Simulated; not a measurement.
Input and output of a self-consistent single point for Li₅MnO₄ (P1, 20 atoms in the cell) (unnamed code).

Computed with PBEsol, default PAW files made with PBE (plane waves; the unnamed code).

```
Li5MnO4
1.0
    4.60692     0.00000     0.00000
    0.00000     4.55648     4.81032
    0.00000    -4.55648     4.81032
Li Mn O
10 2 8
Direct
  0.49932   0.53606   0.94577
  0.47502   0.96407   0.54126
  0.96824   0.03796   0.46471
  0.02750   0.45162   0.03112
  0.43780   0.71134   0.28395
  0.57741   0.28397   0.72290
  0.05912   0.20397   0.77324
  0.92464   0.78199   0.21408
  0.51035   0.98363   0.98454
  0.01879   0.48861   0.48353
  0.00962   0.75539   0.75009
  0.50197   0.26044   0.25394
  0.71506   0.49593   0.24385
  0.29351   0.25200   0.48991
  0.78158   0.99964   0.74041
  0.20053   0.73258   0.00724
  0.13926   0.77039   0.49262
  0.86611   0.48711   0.75823
  0.35659   0.25351   0.97844
  0.63758   0.98167   0.27206
```
Moments meant for the start (each program seeds them in its own way; μB, in the order of the atoms Li Li Li Li Li Li Li Li Li Li Mn Mn O O O O O O O O): 0.0 0.0 0.0 0.0 0.0 0.0 0.0 0.0 0.0 0.0 4.0 4.0 0.0 0.0 0.0 0.0 0.0 0.0 0.0 0.0.

Reference input (self-consistent single point, DFT, PBEsol, plane waves, default PAW files made with PBE): basis.ecutwfc = 420 eV; kpoints.mp_grid.grid = 6 4 4; hamiltonian.xc = pbesol; hamiltonian.pseudopotentials = {kind: paw} (the program's default PAW files); magnetization.spin_polarized = true; scf.occupations.method = gaussian; scf.occupations.width = 0.02 eV. This run's input differs from it in these lines:

Input for the unnamed code:
```diff
@@ -31,2 +31,3 @@
     grid: [6, 4, 4]
+    shift: [0.0, 0.0, 0.5]
 hamiltonian:
```

Log, with long lists cut:

```
SCF iter   1: F=—  HF=-14271.421245 eV  |F-HF|=—  |Δ(HF+E_count)|=         —  Δρ=6.88e-2 (↑6.88e-2 ↓6.02e-2)  dr2=2.75e1  dr2_m=5.73e-1  M=8.000 μB ∫|m|=8.175 μB  β_m=0.30  ethr=3.10e-3  ⟨swp⟩=6.0  Hψ=28708  notcnv=0  defer=526
Mixer restart at iter 1: flushing history
all-band conjugate gradients solve this SCF's bands
preconditioner: auto → Resta (q_TF=auto, 2.458 Å⁻¹)
   [... lines left out ...]
SCF iter  20: F=—  HF=-14269.940857 eV  |F-HF|=—  |Δ(HF+E_count)|=   2.09e-7  Δρ=1.78e-6 (↑1.22e-6 ↓1.78e-6)  dr2=2.86e-8  dr2_m=1.06e-9  M=8.000 μB ∫|m|=8.167 μB  β_m=0.79  ethr=7.19e-10  ⟨swp⟩=2.0  Hψ=11856  notcnv=0  defer=1438
SCF iter  21: F=-14269.940857 eV  HF=-14269.940857 eV  |F-HF|=1.12e-9  |Δ(HF+E_count)|=   1.88e-8  Δρ=7.68e-7 (↑7.68e-7 ↓6.79e-7)  dr2=5.30e-9  dr2_m=4.87e-11  M=8.000 μB ∫|m|=8.167 μB  ethr=2.65e-11  ⟨swp⟩=9.9  Hψ=33511  notcnv=0
SCF 1 converged in 21 iterations: F = -14269.940857 eV  dr2 = 5.30e-9
this state was not tested for a lower state beside it, because too few of the mixer's solves of this state at the end of the SCF gave a reading for the test …
Magnetization: 8.0000 μB (58.0000 up, 50.0000 down)
Absolute magnetization: 8.1820 μB (∫|ρ↑−ρ↓|, with the PAW one-centre terms)
Spin contamination: 0.0692 ħ² per cell (⟨S²⟩ above its minimum at these occupations)
Per-site moments (μB) at R_I (Å): [(0.0008346541692343121, 0.8055429095155778), (0.001835718412106495, 0.7970412687493502), (0.001363676194962855, 0.8001262218557619), (0.0016071740137249696, 0.8074037169968964), (0.0060188735603915276, [...]
Free energy (F): -14269.940857 eV
   [... lines left out ...]
Fermi energy:    5.726485 eV
   [... lines left out ...]
  atom  20  O     -0.08222487     0.19476534     0.20401841
--- Stress (GPa, compression-positive) ---
       -3.267929       0.891667      -0.702363
        0.891673      -4.062512      -0.810311
       -0.702362      -0.810321      -3.600882
  P = ⅓ Tr σ = -3.6438 GPa (-36.438 kbar)
  The stress holds the Pulay correction. Without it, at fixed plane waves, as pw.x and ABINIT print it: P = -4.1647 GPa
```

The run converged in 21 iterations. Against the reference run the free energy hardly moves (within 1 meV/atom), the pressure stays at -3.64 GPa, the largest force stays at 1.330 eV/Å, the gap on the mesh goes from 0.721 to 0.744 eV and the size of the net moment stays at 0.40 μB/atom.

The starting cell comes from a database of computed structures (which also holds hypothetical and non-ambient phases and stackings), without a prior relaxation at this level. Its atoms were displaced at random from the sites of space group no. 41. The magnetic order is the one reached from the typed start; others were not searched systematically. Forces in this geometry exceed 1 eV/Å. The unnamed code's pressure includes its estimate of the finite-basis (Pulay) stress. Without the estimate this run gives -4.16 GPa. The shifted mesh does not hold Γ, so a gap read on it misses any band edge there.

Cost on one core of a shared machine: roughly 8 min.
